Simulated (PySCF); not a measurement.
Gas-phase reaction: P2 + 2 PH2 + 4 SiH4 → 4 H3SiPH2

Method: PySCF energies plus ideal-gas RRHO corrections (1 bar). † marks an energy on the PBE0/def2-TZVP geometry and frequencies. MP2 and CCSD(T) freeze the core. Open shells (unrestricted): PH2 (multiplicity 2); the rest are closed-shell singlets. PH2: computed as isolated molecules; such fragments, hydroxides, amides, oligomers or adducts are transient or little studied in the gas. MP2 isn't extrapolated to the basis-set limit. CCSD(T) isn't extrapolated to the basis-set limit.

MP2/def2-SVP† gives ΔH°(298 K) = -332 kJ.

Problem. What do LDA/def2-TZVP†, CCSD(T)/def2-TZVPP†, PBE0/def2-SVP† give?

Solution. LDA/def2-TZVP†: -563 kJ; CCSD(T)/def2-TZVPP†: -386 kJ; PBE0/def2-SVP†: -444 kJ. For scale, ΔH°(298 K) is -332 kJ at this level, -434 kJ at ωB97M-V/def2-TZVP†, and runs from -563 to -271 kJ over the 20 levels computed.
